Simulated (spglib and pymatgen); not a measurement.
**Mn₂PO₄F in C2/c**

```cif
data_F8Mn16O32P8
_chemical_formula_sum 'Mn16 P8 O32 F8'
_space_group_name_H-M_alt 'C2/c'
_space_group_IT_number 15
_space_group_name_Hall '-C 2yc'
_cell_length_a 13.62444
_cell_length_b 6.60140
_cell_length_c 10.24181
_cell_angle_alpha 90.000
_cell_angle_beta 120.146
_cell_angle_gamma 90.000
loop_
_atom_site_label
_atom_site_type_symbol
_atom_site_symmetry_multiplicity
_atom_site_Wyckoff_symbol
_atom_site_fract_x
_atom_site_fract_y
_atom_site_fract_z
_atom_site_occupancy
Mn1 Mn 8 f 0.05590 0.26710 0.49500 1
Mn2 Mn 8 f 0.34430 0.39560 0.14890 1
P1 P 8 f 0.17600 0.40570 0.30620 1
O1 O 8 f 0.30650 0.08110 0.08290 1
O2 O 8 f 0.28950 0.35510 0.31220 1
O3 O 8 f 0.08490 0.46340 0.14240 1
O4 O 8 f 0.13240 0.21840 0.35480 1
F1 F 8 f 0.48590 0.40330 0.10800 1
```

Problem. How many optical modes are there at Γ, of which symmetry, and which show in IR and Raman spectra?

Solution. Point group 2/m, 32 atoms in the primitive cell, 96 modes. Γ = 24Ag + 24Bg + 24Au + 24Bu. Acoustic: Au + 2Bu. IR active: 23Au + 22Bu. Raman active: 24Ag + 24Bg. Silent: none. (Labels as in phonopy's character tables, standard setting.)

The structure is the DFT-relaxed one (GGA, GGA+U or r2SCAN) of Materials Project entry mp-18822. (spglib and pymatgen; tolerance 0.01 Å.)
